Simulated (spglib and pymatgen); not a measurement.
Simulated powder pattern, Fe Kα, λ = 1.93735 Å (kinematic, ideal powder, no thermal factors, no anomalous dispersion; the 14 strongest lines at most, above 1 %, up to 2θ = 90°):

```csv
2θ (°),I/Imax (%)
22.12,66
31.48,59
38.81,100
45.12,50
50.80,35
56.05,27
65.72,33
70.26,18
74.69,13
79.02,41
83.29,12
87.52,9.2
```

Question: Pick the candidate that matches the pattern.
(A) PbS, Pnma (No. 62), a = 12.0278 Å, b = 4.2250 Å, c = 4.2750 Å, α = β = γ = 90.00°
(B) Ca3Pb, Pm-3m (No. 221), a = b = c = 5.0499 Å, α = β = γ = 90.00°
(C) CaPb, P4/mmm (No. 123), a = b = 3.5666 Å, c = 4.6275 Å, α = β = γ = 90.00°
(D) PbI2, P-3m1 (No. 164), a = b = 4.6127 Å, c = 7.2570 Å, α = β = 90.00°, γ = 120.00°

Answer: B, Ca3Pb, Pm-3m (No. 221), a = b = c = 5.0499 Å, α = β = γ = 90.00°

Other candidates: CaPb, DFT-relaxed, Materials Project mp-20034; PbI2, DFT-relaxed, Materials Project mp-22893; PbS, DFT-relaxed, Materials Project mp-1078500.

Structure: Materials Project mp-30479, relaxed with DFT. Worked out with spglib and pymatgen to 0.01 Å.
